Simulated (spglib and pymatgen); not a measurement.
```cif
data_Mn4N4
_chemical_formula_sum 'Mn4 N4'
_space_group_name_H-M_alt 'F-43m'
_space_group_IT_number 216
_space_group_name_Hall 'F -4 2 3'
_cell_length_a 4.23094
_cell_length_b 4.23094
_cell_length_c 4.23094
_cell_angle_alpha 90.000
_cell_angle_beta 90.000
_cell_angle_gamma 90.000
loop_
_atom_site_label
_atom_site_type_symbol
_atom_site_symmetry_multiplicity
_atom_site_Wyckoff_symbol
_atom_site_fract_x
_atom_site_fract_y
_atom_site_fract_z
_atom_site_occupancy
Mn1 Mn 4 a 0.00000 0.00000 0.00000 1
N1 N 4 c 0.25000 0.25000 0.25000 1
```

### Question
Compute the powder pattern for neutron radiation (λ = 1.5401 Å).

### Answer
Simulated powder pattern, neutron, λ = 1.5401 Å (kinematic, ideal powder, no thermal factors, coherent scattering alone; the 30 strongest lines at most, above 1 %, up to 2θ = 90°):

```json
[
 {"2θ (°)": "36.75", "d (Å)": "2.443", "I/Imax (%)": "100", "hkl": "(111)"},
 {"2θ (°)": "42.69", "d (Å)": "2.115", "I/Imax (%)": "97", "hkl": "(200)"},
 {"2θ (°)": "61.97", "d (Å)": "1.496", "I/Imax (%)": "19", "hkl": "(220)"},
 {"2θ (°)": "74.26", "d (Å)": "1.276", "I/Imax (%)": "97", "hkl": "(311)"},
 {"2θ (°)": "78.17", "d (Å)": "1.221", "I/Imax (%)": "52", "hkl": "(222)"}
]
```

Structure: Materials Project mp-1009130, relaxed with DFT. Worked out with spglib and pymatgen to 0.01 Å.
